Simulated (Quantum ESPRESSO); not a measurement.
Cs2CaF4, space group I4/mmm (No. 139):

```yaml
crystal:
  lattice:
    - [-2.24926, 2.24926, 7.41650]
    - [2.24926, -2.24926, 7.41650]
    - [2.24926, 2.24926, -7.41650]
  atoms:
    - { symbol: Cs, position: [0.64931, 0.64931, 0.00000] }
    - { symbol: Cs, position: [0.35069, 0.35069, 0.00000] }
    - { symbol: Ca, position: [0.00000, 0.00000, 0.00000] }
    - { symbol: F, position: [0.00000, 0.50000, 0.50000] }
    - { symbol: F, position: [0.50000, 0.00000, 0.50000] }
    - { symbol: F, position: [0.84790, 0.84790, 0.00000] }
    - { symbol: F, position: [0.15210, 0.15210, 0.00000] }
```
The cell comes from the Materials Project (a computed structure). It is Cs2CaF4 in I4/mmm; whether this form has been observed was not checked. Stability against distortions was not tested.

| site | Wyckoff letter | site symmetry |
|---|---|---|
| Cs | e | 4mm |
| Ca | a | 4/mmm |
| F1 | c | mmm |
| F2 | e | 4mm |

Cores are frozen. Against all-electron runs on small test molecules, this scheme's |Vzz| missed by −6 to +4 % (−29 % in KF) on F. Cs, Ca had no test against all-electron runs. Spin–orbit coupling is left out, a limit on Cs.

Question: Where does symmetry force the field gradient to vanish or to be axial, and what does the PAW reconstruction of the field gradient on a scalar-relativistic PBE ground state (a modified build of Quantum ESPRESSO, JTH datasets) give?

Answer: 
```csv
site,by symmetry,Vzz (a.u.),η_Q
Cs,"axial, η = 0 (an axis of order 3 or more)",-0.267,0.00
Ca,"axial, η = 0 (an axis of order 3 or more)",-0.055,0.00
F1,η is free,0.123,0.17
F2,"axial, η = 0 (an axis of order 3 or more)",0.023,0.00
```
